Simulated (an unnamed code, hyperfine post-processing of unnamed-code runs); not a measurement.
# ZnCoF6: working out a paramagnetic 67Zn shift

A spin-polarised calculation (DFT, PBEsol+U, plane-wave PAW, default files (PAW set soft_2), collinear spin, scalar-relativistic; the unnamed code) with all Co moments parallel (S = 2.5 each) puts a spin density ρ↑ − ρ↓ of 0.2002 e/Å³, counted along the moments, at one Zn nucleus (6 Co through links of 135° (6)). Take g = 2, spin-only moments and Θ = 0 K (a pure Curie law); γ/2π of 67Zn is 2.6694 MHz/T.

**Task.** Find the contact field, the hyperfine constant and the contact shift at 330 K and 250 K, supposing that the crystal is a paramagnet with these local moments at both.

1. A spin density ρ_s carries a moment density μB ρ_s, and the contact field is B_c = (2μ₀/3) μB ρ_s. For 1 e/Å³ that is 7.769 T, so B_c = 1.555 T.

2. With H = A S·I summed over the ions, A = γB_c/(2πS) = 2.6694 × 1.555 / 2.5 = 1.66 MHz.

3. In a field B0 the paramagnet reaches only a fraction of saturation, M/M_sat = g μB (S + 1) B0 / [3 k_B (T − Θ)]. At 330 K this is 4.7495e-03 per tesla, or 4.46 % at 9.4 T.

4. The shift is that fraction of B_c over B0, so B0 drops out: δ = 1.555 × 4.7495e-03 × 10⁶ = 7390 ppm at 330 K.

5. At 250 K it scales by (330 − Θ)/(250 − Θ) = 1.320, to 9750 ppm.

6. The sign says that the spin at the nucleus is parallel to the Co moments, as where half-filled orbitals delocalise onto the site. Over this level and the 1 other of the session's ladder with the same moment and an open gap (any hybrids aside), the field runs from 1.56 to 1.59 T. Spin flips in this cell gave a rough Θ of -133 K, not relied on, which would scale the first shift by 0.71. The flip reverses only 4 of the 6 nearest couplings; if all are alike and farther ones are small, Θ would be near -199 K, and at 330 K every shift would be 0.62 times the value at Θ = 0. The valence electrons alone give 2.65 T; the rest is the cores' response, which is the less certain part. Orbital and pseudocontact parts are not included.

Measured cost of this study's runs, whether or not they are used above (unnamed code, ZnCoF6, 16 atoms), all on 4 threads of Arm Neoverse V2, shared host:

| run | level | k-mesh | cutoff | runs | wall time |
| --- | --- | --- | --- | --- | --- |
| relaxation of atoms and fields at the nuclei | PBEsol+U, spin-polarised | 3×5×5 | 420 eV | 1 | 75 s |
| SCF and fields at the nuclei | PBEsol+U, spin-polarised | 3×6×5 | 420 eV | 3 | 24 to 62 s each |
| SCF and fields at the nuclei | PBEsol, spin-polarised | 3×6×5 | 420 eV | 1 | 35 s |
| SCF and fields at the nuclei (altered settings) | PBEsol+U, spin-polarised | 3×6×5 | 120 eV | 1 | 14 s |
| SCF and fields at the nuclei (altered settings) | r2SCAN+U, spin-polarised | 3×6×5 | 500 eV | 1 | 95 s |

[Hosts, paths, dates, database ids (printed as entryN), source tags and the programs' standing remarks are cut or masked in the printed files.]
